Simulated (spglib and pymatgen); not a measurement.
**Tb(MnAl₂)₄ in I4/mmm**

Space group I4/mmm (No. 139); a = b = 8.7887 Å, c = 5.1509 Å, α = β = γ = 90.00°

```
atom  site  symmetry       x       y       z
----  ----  --------  ------  ------  ------
Tb      2a     4/mmm  0.0000  0.0000  0.0000
Mn      8f     ..2/m  0.2500  0.2500  0.2500
Al      8i      m2m.  0.0000  0.3367  0.0000
Al      8j      m2m.  0.0000  0.2252  0.5000
```

### Question
Do the factor-group analysis of the Γ-point phonons.

### Answer
Point group 4/mmm, 13 atoms in the primitive cell, 39 modes. Γ = 2A1g + 2A2g + 2B1g + 2B2g + 2Eg + A1u + 5A2u + 2B1u + 3B2u + 8Eu. Acoustic: A2u + Eu. IR active: 4A2u + 7Eu. Raman active: 2A1g + 2B1g + 2B2g + 2Eg. Silent: 2A2g + A1u + 2B1u + 3B2u. (Labels as in phonopy's character tables, standard setting.)

Coordinates from mp-1104796 of the Materials Project (computed, not measured). Analysis: spglib and pymatgen, 0.01 Å.
